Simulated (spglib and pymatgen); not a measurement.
# NaNiO2 structure problem

```
CELL_PARAMETERS angstrom
      2.99878     0.00000     0.00000
     -1.49939     2.59702     0.00000
      0.00000     0.00000    10.67902
ATOMIC_POSITIONS crystal
  Na 0.33333 0.66667 0.75000
  Na 0.66667 0.33333 0.25000
  Ni 0.00000 0.00000 0.00000
  Ni 0.00000 0.00000 0.50000
  O  0.66667 0.33333 0.90290
  O  0.33333 0.66667 0.09710
  O  0.33333 0.66667 0.40290
  O  0.66667 0.33333 0.59710
```

### Question
Give the reciprocal lattice vectors (with 2π) and the volume of the Brillouin zone.

### Answer
rows in 1/Å:
```
2.0952  1.2097  0.0000
0.0000  2.4194  0.0000
0.0000  0.0000  0.5884
```

Zone volume 2.983 Å⁻³.

### Question
How many irreducible k-points remain of a Γ-centred 13×13×3 mesh, with time reversal?

### Answer
42 of 507.

Structure: Materials Project mp-971634, relaxed with DFT. Worked out with spglib and pymatgen to 0.01 Å.
